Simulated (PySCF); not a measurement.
Ga(H)2(F)(HOMe) (CH6FGaO), SMILES CO.[F][GaH2] (of its parts, which are bonded in the computed structure), neutral, multiplicity 1.

The structure is a stationary point at TPSSh-D3(BJ)/def2-SVP. The structure was generated by enumeration; whether it is a known compound was not checked.

Method: TPSSh-D3(BJ)/def2-SVP (PySCF).

Frequencies are harmonic and unscaled.

```csv
mode,ν (cm⁻¹),IR (km/mol),Raman (Å⁴/amu),depolarisation,moving atoms (share of kinetic energy)
1,77,3.6,0.6,0.73,"H 33 %, O 23 %, C 20 %, F 19 %"
2,139,13.5,0.6,0.75,"H 52 %, F 31 %, C 15 %"
3,157,2.0,0.3,0.59,"H 60 %, C 17 %, F 14 %, O 8 %"
4,207,8.5,0.3,0.53,"Ga 23 %, O 23 %, F 19 %, C 19 %, H 17 %"
5,317,33.4,0.9,0.34,"O 67 %, Ga 16 %, H 15 %"
6,433,62.1,6.8,0.74,"H 87 %, O 9 %"
7,523,49.3,15.2,0.75,H 91 %
8,583,77.0,4.8,0.71,"H 84 %, O 10 %"
9,637,102.9,2.3,0.04,"F 74 %, Ga 22 %"
10,691,206.9,4.7,0.75,H 95 %
11,744,133.5,13.8,0.75,H 96 %
12,1019,89.5,6.1,0.23,"C 49 %, O 44 %"
13,1082,41.2,2.7,0.58,H 92 %
14,1175,1.0,5.2,0.73,"H 78 %, C 17 %"
15,1351,23.2,1.7,0.71,"H 76 %, C 14 %, O 9 %"
16,1464,0.8,3.7,0.75,"H 88 %, C 10 %"
17,1481,8.7,15.1,0.75,H 97 %
18,1509,9.5,11.3,0.74,H 96 %
19,1976,205.6,130.5,0.20,H 99 %
20,1993,158.6,136.1,0.17,H 99 %
21,3055,30.8,128.4,0.04,H 98 %
22,3163,8.8,61.4,0.74,"H 90 %, C 10 %"
23,3182,4.9,41.2,0.73,"H 90 %, C 10 %"
24,3760,87.9,52.1,0.20,H 94 %
```
